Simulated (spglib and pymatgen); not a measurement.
This cell was written in a non-standard basis with a shifted origin.

```yaml
crystal:
  lattice:
    - [9.13995, 16.63668, 1.86132]
    - [-0.22439, -0.60695, 6.52689]
    - [13.57074, 11.41270, 1.52786]
  atoms:
    - { symbol: Cs, position: [0.85078, 0.31165, 0.03343] }
    - { symbol: Cs, position: [0.33564, 0.81165, 0.48257] }
    - { symbol: Cs, position: [0.83564, 0.78957, 0.54857] }
    - { symbol: Cs, position: [0.35078, 0.28957, 0.96743] }
    - { symbol: Eu, position: [0.37534, 0.08845, 0.20112] }
    - { symbol: Eu, position: [0.81108, 0.58845, 0.31488] }
    - { symbol: Eu, position: [0.31108, 0.01277, 0.76538] }
    - { symbol: Eu, position: [0.87534, 0.51277, 0.75062] }
    - { symbol: S, position: [0.91448, 0.18994, 0.16025] }
    - { symbol: S, position: [0.77194, 0.91128, 0.80279] }
    - { symbol: S, position: [0.08667, 0.87049, 0.12036] }
    - { symbol: S, position: [0.32800, 0.83953, 0.11642] }
    - { symbol: S, position: [0.82800, 0.76169, 0.93000] }
    - { symbol: S, position: [0.08775, 0.18529, 0.60814] }
    - { symbol: S, position: [0.09975, 0.37049, 0.39564] }
    - { symbol: S, position: [0.59975, 0.23073, 0.10728] }
    - { symbol: S, position: [0.58775, 0.41593, 0.91878] }
    - { symbol: S, position: [0.35842, 0.26169, 0.58600] }
    - { symbol: S, position: [0.09867, 0.68529, 0.90786] }
    - { symbol: S, position: [0.85842, 0.33953, 0.39958] }
    - { symbol: S, position: [0.41448, 0.41128, 0.71321] }
    - { symbol: S, position: [0.58667, 0.73073, 0.40872] }
    - { symbol: S, position: [0.59867, 0.91593, 0.59722] }
    - { symbol: S, position: [0.27194, 0.68994, 0.35575] }
    - { symbol: Si, position: [0.82482, 0.01577, 0.86103] }
    - { symbol: Si, position: [0.86160, 0.08545, 0.32425] }
    - { symbol: Si, position: [0.32482, 0.58545, 0.19175] }
    - { symbol: Si, position: [0.36160, 0.51577, 0.65497] }
```

Determine the space group and list the independent atoms.

Orthorhombic, point group 222, Pearson symbol oP28; the primitive cell holds 28 atoms. Sites, in one of the equivalent choices of origin:

Space group P2₁2₁2₁ (No. 19); a = 6.5589 Å, b = 6.8581 Å, c = 17.7975 Å, α = β = γ = 90.00°

| atom | site | symmetry | x | y | z |
|---|---|---|---|---|---|
| Cs | 4a | 1 | 0.0110 | 0.5076 | 0.4670 |
| Eu | 4a | 1 | 0.2878 | 0.4679 | 0.2253 |
| Si | 4a | 1 | 0.2152 | 0.0184 | 0.3346 |
| S | 4a | 1 | 0.0389 | 0.5152 | 0.0932 |
| S | 4a | 1 | 0.1107 | 0.0713 | 0.2235 |
| S | 4a | 1 | 0.4301 | 0.2435 | 0.3558 |
| S | 4a | 1 | 0.6153 | 0.2555 | 0.1553 |

Structure: Materials Project mp-1192887, relaxed with DFT. By spglib and pymatgen, symprec 0.01 Å.
